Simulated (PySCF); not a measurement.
Gas-phase reaction: BHCl2 + O = BOCl + HCl

Method: PySCF energies plus ideal-gas RRHO corrections (1 bar). † marks an energy on the PBE0/def2-TZVP geometry and frequencies; other levels use their own. CCSD(T) freezes the core. 6-31G* has spherical d functions here. Open shells (unrestricted): O (multiplicity 3, electronic degeneracy 9); the rest are closed-shell singlets. Spin-orbit splitting is ignored; it lowers the true energy and changes the entropy of O. B3LYP is the form with VWN-RPA correlation. CCSD(T) isn't extrapolated to the basis-set limit; its ΔH°(298 K) is -424.2 kJ in def2-SVP and -438.8 kJ in def2-TZVPP. The harmonic model lacks anharmonicity and excited electronic states, which grow with temperature; levels with a mode under 35 cm⁻¹ are left out.

ΔH° and ΔS° at 298 K: B3LYP/6-31G* -429 kJ, -6 J/K; B3LYP/def2-TZVP† -453 kJ, -7 J/K; CCSD(T)/def2-SVP† -424 kJ, -7 J/K; HF/6-31G* -207 kJ, -7 J/K.

### Question
With the heat capacities included, give log10 K (1 bar) at 600, 800, 1200, 1400, 1600 K from B3LYP/6-31G*, B3LYP/def2-TZVP†, CCSD(T)/def2-SVP†, HF/6-31G*.

### Answer
```
T (K)  B3LYP/6-31G*  B3LYP/def2-TZVP†  CCSD(T)/def2-SVP†  HF/6-31G*
-----  ------------  ----------------  -----------------  ---------
600            37.0              39.1               36.6       17.6
800            27.7              29.2               27.4       13.1
1200           18.3              19.3               18.1        8.6
1400           15.6              16.5               15.4        7.3
1600           13.6              14.4               13.4        6.3
```
